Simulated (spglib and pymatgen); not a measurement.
# FeCoP in Pnma

Space group Pnma (No. 62); a = 5.712 Å, b = 3.527 Å, c = 6.525 Å, α = β = γ = 90.00°

```csv
atom,site,symmetry,x,y,z
Fe,4c,.m.,0.0302,0.2500,0.8381
Co,4c,.m.,0.1391,0.2500,0.4321
P,4c,.m.,0.2571,0.2500,0.1187
```

**Question.** Decompose the zone-centre vibrations into irreducible representations and say which are IR or Raman active.

**Answer.** Point group mmm, 12 atoms in the primitive cell, 36 modes. Γ = 6Ag + 3B1g + 6B2g + 3B3g + 3Au + 6B1u + 3B2u + 6B3u. Acoustic: B1u + B2u + B3u. IR active: 5B1u + 2B2u + 5B3u. Raman active: 6Ag + 3B1g + 6B2g + 3B3g. Silent: 3Au. (Labels as in phonopy's character tables, standard setting.)

Structure: Materials Project mp-1095664, relaxed with DFT. Analysis: spglib and pymatgen, 0.01 Å.
